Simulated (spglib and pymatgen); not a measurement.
Space group I4/mmm (No. 139); a = 4.155 Å, b = 4.155 Å, c = 13.098 Å, α = 90.00°, β = 90.00°, γ = 90.00°

```csv
atom,site,symmetry,x,y,z
Rb,4e,4mm,0.0000,0.0000,0.3481
Ni,2a,4/mmm,0.0000,0.0000,0.0000
O,4e,4mm,0.0000,0.0000,0.1290
```

Task: Decompose the zone-centre vibrations into irreducible representations and say which are IR or Raman active.

Result: Point group 4/mmm, 5 atoms in the primitive cell, 15 modes. Γ = 2A1g + 2Eg + 3A2u + 3Eu. Acoustic: A2u + Eu. IR active: 2A2u + 2Eu. Raman active: 2A1g + 2Eg. Silent: none. (Labels as in phonopy's character tables, standard setting.)

Task: Can this crystal be polar, piezoelectric or chiral, and how many independent tensor components has it?

Result: 
- Point group = 4/mmm
- Centre of inversion = yes
- Chiral (Sohncke) group = no
- Spontaneous polarisation = forbidden
- Dielectric tensor = 2 independent; non-zero ε11, ε22, ε33
- Piezoelectric tensor = all zero
- Elastic tensor = 6 independent; non-zero C11, C12, C13, C22, C23, C33, C44, C55, C66

(Cartesian frame: a along x, b in the xy plane; Voigt indices.)

The structure is the DFT-relaxed one (GGA, GGA+U or r2SCAN) of Materials Project entry mp-19167. Worked out with spglib and pymatgen to 0.01 Å.
